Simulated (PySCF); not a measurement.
Gas-phase reaction: Sn(OH)2 ⇌ SnO + H2O

Energies from PySCF (xtb for GFN2), thermal terms from the rigid-rotor harmonic-oscillator model, ideal gas at 1 bar. † marks an energy on the PBE0/def2-TZVP geometry and frequencies; other levels use their own. CCSD(T) freezes the core. All species are closed-shell singlets. B3LYP is the form with VWN-RPA correlation. Sn: scalar-relativistic def2 core potential, no spin-orbit coupling. Sn(OH)2: computed as isolated molecules; such fragments, hydroxides, amides, oligomers or adducts are transient or little studied in the gas. CCSD(T) isn't extrapolated to the basis-set limit. Warning, large T1 diagnostic: SnO (CCSD(T)/def2-SVP†).

GFN2-xTB gives ΔH°(298 K) = 186 kJ.

Question: What do HF/def2-TZVP†, CCSD(T)/def2-SVP†, B3LYP/def2-TZVP† give?

Answer: HF/def2-TZVP†: 220 kJ; CCSD(T)/def2-SVP†: 149 kJ; B3LYP/def2-TZVP†: 172 kJ. For scale, ΔH°(298 K) is 186 kJ at this level, 194 kJ at ωB97M-V/def2-TZVP†, and runs from 137 to 220 kJ over the 18 levels computed († marks an energy on the PBE0/def2-TZVP geometry).
